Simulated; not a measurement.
Vertical singlet–triplet gap (eV) of eight silicon and germanium compounds: PBE beside PBE0, computed with an electronic-structure code for isolated molecules in the bases named; differences from unrounded values. The eight are the first of their class met in an unordered collection, after screening for sound electronic states; none was chosen by its value. Functionals give these values as differences of separate SCF runs (ΔSCF), EOM-CCSD as a root; each molecule has one DFT geometry for both levels.

```json
[
 {"molecule": "Ge(F)3(SiH3) (F3GeH3Si), SMILES [F][Ge]([F])([F])[SiH3]", "basis": "def2-SVPD", "PBE0": "6.71", "PBE": "6.16", "difference": "-0.55"},
 {"molecule": "ethenyl(ethynyl)silane (C4H6Si), SMILES C#C[SiH2]C=C", "basis": "def2-SVPD", "PBE0": "4.13", "PBE": "___", "difference": "___"},
 {"molecule": "Si(H)(F)(Br)(Me) (CH4BrFSi), SMILES Br[SiH](C)F", "basis": "def2-SVPD", "PBE0": "6.91", "PBE": "___", "difference": "___"},
 {"molecule": "C4H13NSi, SMILES CCN[C@H](C)[SiH3]", "basis": "def2-SVPD", "PBE0": "5.48", "PBE": "5.17", "difference": "-0.32"},
 {"molecule": "C₂H₃ClO₂Si, SMILES Cl[SiH]1OC=CO1", "basis": "def2-SVPD", "PBE0": "3.97", "PBE": "4.08", "difference": "0.11"},
 {"molecule": "SiCl2Br2, SMILES Br[Si](Cl)(Br)Cl", "basis": "def2-SVPD", "PBE0": "5.76", "PBE": "5.21", "difference": "-0.55"},
 {"molecule": "CH₈O₃Si₂, SMILES C[Si](O)(O)[SiH2]O", "basis": "def2-SVPD", "PBE0": "5.42", "PBE": "___", "difference": "___"},
 {"molecule": "Si(OMe)2 (C2H6O2Si), SMILES O(C)[Si]OC (connectivity only; charge and spin as stated), neutral, multiplicity 1", "basis": "def2-SVPD", "PBE0": "3.10", "PBE": "3.18", "difference": "0.08"}
]
```

### Question
Complete the blanks. (The exact figures need the calculation; the answer reports its results.)

### Answer

- CH₈O₃Si₂, SMILES C[Si](O)(O)[SiH2]O, PBE: 5.04
- CH₈O₃Si₂, SMILES C[Si](O)(O)[SiH2]O, difference: -0.38
- Si(H)(F)(Br)(Me) (CH4BrFSi), SMILES Br[SiH](C)F, PBE: 6.50
- Si(H)(F)(Br)(Me) (CH4BrFSi), SMILES Br[SiH](C)F, difference: -0.42
- ethenyl(ethynyl)silane (C4H6Si), SMILES C#C[SiH2]C=C, PBE: 4.30
- ethenyl(ethynyl)silane (C4H6Si), SMILES C#C[SiH2]C=C, difference: 0.17

PBE lies below PBE0 in 5 and above it in 3 of the eight; the mean signed difference is -0.23 and the largest -0.55 eV.
